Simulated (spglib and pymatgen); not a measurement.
Gd2FeSbO7: one structure

This cell was written in a non-standard basis with a shifted origin.

```yaml
crystal:
  lattice:
    - [0.00000, 0.00000, 10.35102]
    - [-3.64332, 3.68330, 5.17551]
    - [-3.64332, -3.68330, 5.17551]
  atoms:
    - { symbol: Fe, position: [0.52375, 0.16269, 0.16659] }
    - { symbol: Fe, position: [0.02375, 0.66269, 0.66659] }
    - { symbol: Gd, position: [0.52375, 0.66269, 0.66659] }
    - { symbol: Gd, position: [0.02375, 0.66269, 0.16659] }
    - { symbol: Gd, position: [0.02375, 0.16269, 0.16659] }
    - { symbol: Gd, position: [0.02375, 0.16269, 0.66659] }
    - { symbol: O, position: [0.15035, 0.91269, 0.91659] }
    - { symbol: O, position: [0.60305, 0.41269, 0.41659] }
    - { symbol: O, position: [0.19585, 0.82689, 0.40819] }
    - { symbol: O, position: [0.44585, 0.32689, 0.90819] }
    - { symbol: O, position: [0.85955, 0.91269, 0.91659] }
    - { symbol: O, position: [0.60165, 0.42109, 0.00239] }
    - { symbol: O, position: [0.85165, 0.92109, 0.50239] }
    - { symbol: O, position: [0.44585, 0.90429, 0.33079] }
    - { symbol: O, position: [0.85165, 0.49849, 0.92499] }
    - { symbol: O, position: [0.89715, 0.41269, 0.41659] }
    - { symbol: O, position: [0.60165, 0.99849, 0.42499] }
    - { symbol: O, position: [0.19585, 0.40429, 0.83079] }
    - { symbol: O, position: [0.18795, 0.41269, 0.41659] }
    - { symbol: O, position: [0.44445, 0.91269, 0.91659] }
    - { symbol: Sb, position: [0.52375, 0.66269, 0.16659] }
    - { symbol: Sb, position: [0.52375, 0.16269, 0.66659] }
```

**Question.** What is the symmetry of this crystal? Give space group, standard cell and sites.

**Answer.** Orthorhombic, point group mmm, Pearson symbol oI44; the primitive cell holds 22 atoms. Sites, in one of the equivalent choices of origin:

Space group Imma (No. 74); a = 7.2866 Å, b = 7.3666 Å, c = 10.3510 Å, α = β = γ = 90.00°

```tsv
atom	site	symmetry	x	y	z
Gd	4d	.2/m.	0.2500	0.2500	0.7500
Gd	4a	2/m..	0.0000	0.0000	0.0000
Fe	4c	.2/m.	0.2500	0.2500	0.2500
Sb	4b	2/m..	0.0000	0.0000	0.5000
O	4e	mm2	0.0000	0.2500	0.1642
O	4e	mm2	0.0000	0.2500	0.5793
O	16j	1	0.2971	0.0387	0.1250
O	4e	mm2	0.0000	0.7500	0.1266
```

Coordinates from mp-1224759 of the Materials Project (computed, not measured). Worked out with spglib and pymatgen to 0.01 Å.
